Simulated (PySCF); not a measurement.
Gas-phase reaction: 3 SiH4 + 2 C3H4 (propyne) = (CH3)2SiH2 + 2 vinylsilane

Method: PySCF energies (xtb for GFN2) plus ideal-gas RRHO corrections (1 bar). † marks an energy on the PBE0/def2-TZVP geometry and frequencies; other levels use their own. MP2 freezes the core. All species are closed-shell singlets. MP2 isn't extrapolated to the basis-set limit.

GFN2-xTB gives ΔH°(298 K) = -114 kJ.

Q: What do MP2/def2-TZVPP†, LDA/def2-TZVP†, ωB97M-V/def2-TZVP† give?

A: MP2/def2-TZVPP†: -357 kJ; LDA/def2-TZVP†: -431 kJ; ωB97M-V/def2-TZVP†: -375 kJ. For scale, ΔH°(298 K) is -114 kJ at this level, -375 kJ at ωB97M-V/def2-TZVP†, and runs from -431 to -114 kJ over the 20 levels computed († marks an energy on the PBE0/def2-TZVP geometry).
